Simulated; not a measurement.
Unnamed-code run on MnS (R3m, 4 atoms in the cell): self-consistent single point.

Method: PBE (plane waves, PAW; the unnamed code).

The change in words: lattice scaled by 0.98; basis.ecutwfc: 420 eV → 460 eV. Reference geometry:
```xyz
4
Lattice="5.2461 2.6231 2.6231 2.6231 5.2461 2.6231 2.6231 2.6231 5.2461" Properties=species:S:1:pos:R:3 pbc="T T T"
Mn     0.0289     0.0289     0.0289
Mn     5.2461     5.2461     5.2461
S      2.6231     2.6231     2.6231
S      7.8692     7.8692     7.8692
```
Moments meant for the start (each program seeds them in its own way; μB, in the order of the atoms Mn Mn S S): 5.0 -5.0 0.0 0.0.

Reference input (self-consistent single point, DFT, PBE, plane waves, default PAW files): basis.ecutwfc = 420 eV; kpoints.mp_grid.grid = 5 5 5; hamiltonian.xc = pbe; hamiltonian.pseudopotentials = {kind: paw} (the program's default PAW files); magnetization.spin_polarized = true; scf.occupations.method = fermi_dirac; scf.occupations.width = 0.02 eV. This run's input differs from it in these lines:

Input for the unnamed code:
```diff
@@ -2,5 +2,5 @@
   lattice:
-    - [5.246100, 2.623050, 2.623050]
-    - [2.623050, 5.246100, 2.623050]
-    - [2.623050, 2.623050, 5.246100]
+    - [5.141178, 2.570589, 2.570589]
+    - [2.570589, 5.141178, 2.570589]
+    - [2.570589, 2.570589, 5.141178]
   atoms:
@@ -11,3 +11,3 @@
 basis:
-  ecutwfc: 420.0
+  ecutwfc: 460.0
 kpoints:
```

The program printed (abridged):

```
SCF iter   1: F=—  HF=-9603.623514 eV  |F-HF|=—  |Δ(HF+E_count)|=         —  Δρ=4.53e-2 (↑4.53e-2 ↓4.53e-2)  dr2=4.06e0  dr2_m=1.25e-1  M=0.000 μB ∫|m|=8.872 μB  β_m=0.30  ethr=3.10e-3  ⟨swp⟩=4.1  Hψ=4556  notcnv=0
Mixer restart at iter 1: flushing history
all-band conjugate gradients solve this SCF's bands
preconditioner: auto → Resta (q_TF=auto, 2.518 Å⁻¹)
   [... lines left out ...]
SCF iter   9: F=—  HF=-9603.937144 eV  |F-HF|=—  |Δ(HF+E_count)|=   1.42e-6  Δρ=4.95e-6 (↑4.85e-6 ↓4.95e-6)  dr2=4.53e-8  dr2_m=1.72e-9  M=0.000 μB ∫|m|=8.811 μB  β_m=0.89  ethr=3.11e-9  ⟨swp⟩=2.0  Hψ=1686  notcnv=0  defer=178
SCF iter  10: F=-9603.937144 eV  HF=-9603.937144 eV  |F-HF|=8.26e-10  |Δ(HF+E_count)|=   6.67e-8  Δρ=8.75e-7 (↑8.75e-7 ↓7.14e-7)  dr2=1.35e-9  dr2_m=4.84e-11  M=0.000 μB ∫|m|=8.811 μB  ethr=1.08e-10  ⟨swp⟩=7.9  Hψ=5780  notcnv=0
SCF 1 converged in 10 iterations: F = -9603.937144 eV  dr2 = 1.35e-9
Magnetization: 0.0000 μB (21.0000 up, 21.0000 down)
Absolute magnetization: 8.8143 μB (∫|ρ↑−ρ↓|, with the PAW one-centre terms)
Spin contamination: 4.6229 ħ² per cell (⟨S²⟩ above its minimum at these occupations)
Per-site moments (μB) at R_I (Å): [(4.083486831952193, 1.048829491868755), (-4.097535048180763, 1.0603679625), (-0.00395464501512063, 1.0603679625), (0.0041478194359310236, 1.048829491868755)]
Free energy (F): -9603.937144 eV
Internal energy: -9603.937144 eV  (E = F + TS)
E sigma→0 (E₀):  -9603.937144 eV
Fermi energy:    10.884216 eV
--- Forces (eV/Å), atoms counted from 1 ---
  atom   1  Mn    -0.12873085    -0.12873085    -0.12873085
  atom   2  Mn     0.04237450     0.04237450     0.04237450
  atom   3  S      0.04037477     0.04037477     0.04037477
  atom   4  S      0.04597779     0.04597779     0.04597779
--- Stress (GPa, compression-positive) ---
       -0.289981      -0.315071      -0.315071
       -0.315071      -0.289981      -0.315071
       -0.315071      -0.315071      -0.289981
  P = ⅓ Tr σ = -0.2900 GPa (-2.900 kbar)
  The stress holds the Pulay correction. Without it, at fixed plane waves, as pw.x and ABINIT print it: P = -0.3375 GPa
```

The run converged in 10 iterations. Against the reference run the free energy falls by 16.9 meV/atom, the pressure goes from -4.41 to -0.29 GPa, the largest force goes from 0.199 to 0.223 eV/Å and the gap on the mesh goes from 1.054 to 0.842 eV.

The starting cell has typed, rounded lattice constants, without a prior relaxation at this level. Its lattice was rescaled by up to half a per cent. One atom was moved a little off its site on purpose. For this run, on top of that: lattice scaled by 0.98. The magnetic order is the one reached from the typed start; others were not searched systematically. The unnamed code's pressure includes its estimate of the finite-basis (Pulay) stress.
